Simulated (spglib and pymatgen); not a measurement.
Simulated powder pattern, Cu Kα1, λ = 1.54056 Å (kinematic, ideal powder, no thermal factors, no anomalous dispersion; the 14 strongest lines at most, above 1 %, up to 2θ = 90°):

```tsv
2θ (°)	I/Imax (%)
20.56	43
20.64	35
25.28	19
28.92	25
32.89	48
33.37	100
34.58	46
40.92	71
41.94	36
45.85	22
46.86	35
53.35	29
53.55	57
58.35	20
```

Problem. Pick the candidate that matches the pattern.
A) Ti2NiS4, C2/m (No. 12), a = 12.7523 Å, b = 3.4106 Å, c = 5.8986 Å, α = γ = 90.00°, β = 117.44°
B) Ti5InS8, C2/m (No. 12), a = 17.7576 Å, b = 3.4314 Å, c = 8.9135 Å, α = γ = 90.00°, β = 104.46°
C) NaTiS2, R-3m, hexagonal axes (No. 166), a = b = 3.5862 Å, c = 19.7289 Å, α = β = 90.00°, γ = 120.00°
D) Ti2InN, P6₃/mmc (No. 194), a = b = 3.0744 Å, c = 14.0244 Å, α = β = 90.00°, γ = 120.00°

Solution. B, Ti5InS8, C2/m (No. 12), a = 17.7576 Å, b = 3.4314 Å, c = 8.9135 Å, α = γ = 90.00°, β = 104.46°

Other candidates: Ti2NiS4, DFT-relaxed, Materials Project mp-1025263; Ti2InN, DFT-relaxed, Materials Project mp-1025517; NaTiS2, DFT-relaxed, Materials Project mp-7942.

Structure: Materials Project mp-1094043, relaxed with DFT. Worked out with spglib and pymatgen to 0.01 Å.
